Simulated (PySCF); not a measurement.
C2H7ClOSn, SMILES [Cl][SnH2][O]CC. Geometry: B3LYP-D3(BJ)/def2-SVP. The def2 effective core potentials stand for the cores of Sn; spin–orbit coupling is left out. The values are those of a single conformer.

Give the equilibrium geometry at B3LYP-D3(BJ)/def2-SVP (PySCF confirms it by a frequency run) as Cartesian coordinates in Å. (An estimate is asked for; the answer gives what the named calculation found.)

This is not unique; one that fits is 
```xyz
12

Sn     0.5794     0.6297     0.1204
Cl     1.6785    -1.4446    -0.2306
O     -1.3267     0.3350    -0.3503
C     -2.0872    -0.6869     0.2737
C     -3.4909    -0.6717    -0.3052
H      1.1456     1.7680    -1.0171
H      0.7266     0.9866     1.7922
H     -2.1332    -0.5347     1.3725
H     -1.6217    -1.6784     0.1085
H     -3.9690     0.3044    -0.1288
H     -4.1121    -1.4563     0.1563
H     -3.4567    -0.8443    -1.3919
```
